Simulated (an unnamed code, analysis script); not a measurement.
# EuGe3Rh: anisotropy, cost against accuracy, part 3 of 3

Aim: the energy of EuGe3Rh against the direction of its moments, and how it hangs on mesh and method.

unnamed code; PBE, PAW set soft_1.

So far, largest orbital moment of the d or f shell (μB): step 8 (moments along [001], mesh 7×7×14) 0.377; step 9 (direction [100]) 0.369; step 10 (direction [110]) 0.366; step 11 (k-mesh 12×12×12) 0.379.

## 14. Moments along [001], mesh 16×16×16

Level of this step: unnamed-code DFT on spinors with self-consistent spin-orbit coupling, moments typed along an axis; PBE, PAW set soft_1; PAW set soft_1 (unnamed code).

The anisotropy is a small difference of large sums over k, so the mesh is changed to 16×16×16.

File input.yaml:

```yaml
crystal:
  lattice:
    - [-4.40983394, 4.40983394, 10.07000382]
    - [0.0, 0.0, 10.07000382]
    - [0.0, 4.40983394, 0.0]
  atoms:
    - { symbol: Eu, position: [0.0, 0.00195683, 0.0], spin: 6.69, spin_axis: [0.0, 0.0, 1.0] }
    - { symbol: Eu, position: [0.5, 0.00195683, 0.0], spin: 6.69, spin_axis: [0.0, 0.0, -1.0] }
    - { symbol: Ge, position: [0.5, 0.74426867, 0.5] }
    - { symbol: Ge, position: [0.0, 0.74426867, 0.5] }
    - { symbol: Ge, position: [0.0, 0.24426867, 0.5] }
    - { symbol: Ge, position: [0.5, 0.24426867, 0.5] }
    - { symbol: Ge, position: [0.0, 0.58653914, 0.0] }
    - { symbol: Ge, position: [0.5, 0.58653914, 0.0] }
    - { symbol: Rh, position: [0.0, 0.3487667, 0.0] }
    - { symbol: Rh, position: [0.5, 0.3487667, 0.0] }
kpoints:
  mp_grid: { grid: [16, 16, 16] }
hamiltonian:
  xc: pbe
  pseudopotentials: { kind: paw_fr, paw: { folder: soft_1 } }
scf:
  occupations: { method: fermi_dirac, width: 0.05 }
  max_iter: 120
  convergence: { dr2_threshold: 1.0e-08 }
  lower_state_search: "off"
basis:
  ecutwfc: 420.0
magnetization:
  noncollinear: true
  spin_orbit: true
output:
  hubbard: { sites: [{ species: Eu, l: f }, { species: Rh, l: d }] }
```

Started as:

```sh
$ dft run input.yaml --threads 16 --pin off --max-ram 102400MiB --backend cuda --events-out ev --progress --plain --runs-dir out
```

Numbers of over 12 decimals in the logs are rounded to 6 here.

What it wrote:

```text
[...]
Crystal: 10 atoms, lattice volume = 195.828 Å³
Basis set: ecut = 420 eV, 3865 PW (Γ), FFT grids on a1−a2−a3, a2, a3
Bands: 184, of which v1, the nominal top of the filled ones, is band 152 counted from 1 (151 counted from 0)
Symmetry: 8 space group operations + 8 with time reversal
[...]
k-points: 405 of 4096 (time reversal used)
Projection manifold: j_resolved (fully-relativistic pseudo-atomic orbitals)
[...]
SCF 1 converged in 19 iterations: F = -56138.927206 eV  dr2 = 8.13e-9
[...]
SCF converged after 19 iterations
[...]
--- Occupation matrices: 4 shells (Löwdin-built; ε = 2.00e-2, provisional) ---
  Eu0 f_4F: site group C4v (4mm)
[...]
Eu1 f_4F: site group C4v (4mm)
[...]
Rh8 d_4D: site group C4v (4mm)
[...]
Rh9 d_4D: site group C4v (4mm)
[...]
```

The job ended after 30 s (1 × NVIDIA GB200 with 16 threads of Arm Neoverse V2, shared host; peak memory 10 GiB; 6 min of CPU time).

It ends antiferromagnetic, with 6.62 μB on the largest site. The orbital moment of Eu no. 1 has a size of 0.38 μB.

The spin–orbit runs not shown (6) differ from those above in the direction alone.

## 15. A run with settings changed

A test of how the program answers to a changed input.

input.yaml: that of step 14 with these lines changed.

```diff
@@ -17,3 +17,3 @@
 kpoints:
-  mp_grid: { grid: [16, 16, 16] }
+  mp_grid: { grid: [7, 7, 14] }
 hamiltonian:
@@ -23,3 +23,3 @@
   occupations: { method: fermi_dirac, width: 0.05 }
-  max_iter: 120
+  max_iter: 100
   convergence: { dr2_threshold: 1.0e-08 }
@@ -31,2 +31,3 @@
   spin_orbit: true
+  spin_polarized: true
 output:
```

What it wrote:

```text
Error: inconsistent input (magnetization.noncollinear, magnetization.spin_polarized): are mutually exclusive — non-collinear runs carry the full vector magnetisation; drop spin_polarized
```

Run time: 0.03 s. Hardware: 16 threads; peak memory 0.035 GiB.

The run ended with an error.

The program's message: “Error: inconsistent input (magnetization.noncollinear, magnetization.spin_polarized): are mutually exclusive — non-collinear runs carry the full vector magnetisation; drop spin_polarized”

The change that led to it: magnetization.

## 16. Analysis

Moments typed 45 degrees from [001] turned away from that direction in at least one run, so that direction is left out.

Directions (Cartesian, up to a sign that does not matter): [001] = (0, 0, 1); [100] = (1, 0, 0); [110] = (0.707, 0.707, 0).

Energies by direction:

```
         method           basis      mesh  smearing (eV)  E [001] (meV/cell)  E [100] (meV/cell)  E [110] (meV/cell)  cost of the runs that converged (minutes on one GPU)
self-consistent  PAW set soft_1    7x7x14           0.05                   0               1.151               1.361                                                 3.171
self-consistent  PAW set soft_1  12x12x12           0.05                   0                1.55               1.725                                                 1.232
  force theorem  PAW set soft_1  12x12x12           0.05                   0               2.221               3.126                                                0.6035
self-consistent  PAW set soft_1  16x16x16           0.05                   0               1.542               1.729                                                 6.846
```

Atoms are numbered from 1 in the order of the input (the log counts from 0); those that repeat these sizes, with either sign, are left out. Spin and orbital moments of the d and f shells:

```
         method           basis      mesh  direction      atom  shell spin along it (μB)  orbital moment along it (μB)
self-consistent  PAW set soft_1    7x7x14      [001]  Eu no. 1                     6.627                       -0.3765
self-consistent  PAW set soft_1    7x7x14      [100]  Eu no. 1                     6.628                       -0.3693
self-consistent  PAW set soft_1    7x7x14      [100]  Rh no. 9                   -0.0059                       -0.0042
self-consistent  PAW set soft_1    7x7x14      [110]  Eu no. 1                     6.628                       -0.3658
self-consistent  PAW set soft_1    7x7x14      [110]  Rh no. 9                   -0.0059                       -0.0042
self-consistent  PAW set soft_1  12x12x12      [001]  Eu no. 1                     6.627                       -0.3788
self-consistent  PAW set soft_1  12x12x12      [100]  Eu no. 1                     6.628                       -0.3689
self-consistent  PAW set soft_1  12x12x12      [100]  Rh no. 9                   -0.0063                        -0.004
self-consistent  PAW set soft_1  12x12x12      [110]  Eu no. 1                     6.628                       -0.3657
self-consistent  PAW set soft_1  12x12x12      [110]  Rh no. 9                   -0.0062                       -0.0041
self-consistent  PAW set soft_1  16x16x16      [001]  Eu no. 1                     6.628                       -0.3779
self-consistent  PAW set soft_1  16x16x16      [100]  Eu no. 1                     6.628                       -0.3681
self-consistent  PAW set soft_1  16x16x16      [100]  Rh no. 9                   -0.0063                       -0.0041
self-consistent  PAW set soft_1  16x16x16      [110]  Eu no. 1                     6.628                       -0.3648
self-consistent  PAW set soft_1  16x16x16      [110]  Rh no. 9                   -0.0063                       -0.0041
```

## 17. Results

```
easy direction among those tried, spin–orbit part        : [001]
hardest less easiest direction, mesh 16x16x16            : 1.73 meV a cell of 10 atoms
orbital moment of Eu no. 1 along its axis, moments [001] : -0.378 μB
```

What this shows: The easy direction among those tried is [001], by 1.73 meV a cell against the hardest one tried, on the mesh 16x16x16. All levels agree on the spin–orbit part's easy direction. E([100]) − E([001]) runs from 1.15 to 2.22 meV over the levels, while their cost spans 0.60 to 6.8 minutes on one GPU. The size of the anisotropy is not settled between the levels. On Eu no. 1 the orbital moment's part along the typed axis, for moments [001], is opposed to the spin, 5.7 % of it. Only a few collinear orders of small cells were compared at the start, and the real order can be another. Magnetic dipole terms are not in these energies. Point dipoles of the size of the site spins add -0.36 meV for «[100]» and -0.36 meV for «[110]» against «[001]», which leaves the lowest direction as it is. Energies are free energies at a smearing of 0.05 eV, and with partly filled levels differences shift, at times strongly, as the smearing goes to zero. In doubt: the program's search for lower states was switched off, so a lower magnetic state than those reached may exist.

[Logs and program files are shortened in this print: banners, set-up blocks, solver, clock and traceback lines can be left out without a mark of their own.]

[Logs are printed without paths, hosts, clocks, repeated set-up lines and the standing remarks that a program may print on its own settings, such as how far it seeks lower states.]

[Hosts, paths, dates, database ids (printed as entryN), source tags and the programs' standing remarks are cut or masked in the printed files.]
